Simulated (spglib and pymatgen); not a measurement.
## Na2VF5 in P2₁/c

Space group P2₁/c (No. 14); a = 7.4024 Å, b = 5.2589 Å, c = 10.8532 Å, α = γ = 90.00°, β = 107.95°

| atom | site | symmetry | x | y | z |
|---|---|---|---|---|---|
| Na | 4e | 1 | 0.6531 | 0.0665 | 0.3164 |
| Na | 4e | 1 | 0.1520 | 0.0059 | 0.3684 |
| V | 2b | -1 | 0.5000 | 0.5000 | 0.5000 |
| V | 2a | -1 | 0.0000 | 0.0000 | 0.0000 |
| F | 4e | 1 | 0.5156 | 0.2621 | 0.1250 |
| F | 4e | 1 | 0.3807 | 0.2808 | 0.3579 |
| F | 4e | 1 | 0.2509 | 0.8493 | 0.0036 |
| F | 4e | 1 | 0.0516 | 0.8454 | 0.1687 |
| F | 4e | 1 | 0.1099 | 0.3133 | 0.0742 |

**Question.** Decompose the zone-centre vibrations into irreducible representations and say which are IR or Raman active.

**Answer.** Point group 2/m, 32 atoms in the primitive cell, 96 modes. Γ = 21Ag + 21Bg + 27Au + 27Bu. Acoustic: Au + 2Bu. IR active: 26Au + 25Bu. Raman active: 21Ag + 21Bg. Silent: none. (Labels as in phonopy's character tables, standard setting.)

**Question.** Can this crystal be polar, piezoelectric or chiral, and how many independent tensor components has it?

**Answer.** 
* **Point group**: 2/m
* **Centre of inversion**: yes
* **Chiral (Sohncke) group**: no
* **Spontaneous polarisation**: forbidden
* **Dielectric tensor**: 4 independent; non-zero ε11, ε22, ε33, ε13
* **Piezoelectric tensor**: all zero
* **Elastic tensor**: 13 independent; non-zero C11, C12, C13, C15, C22, C23, C25, C33, C35, C44, C46, C55, C66

(Cartesian frame: b along y, a along x; Voigt indices.)

Coordinates from mp-1120790 of the Materials Project (computed, not measured). Worked out with spglib and pymatgen to 0.01 Å.
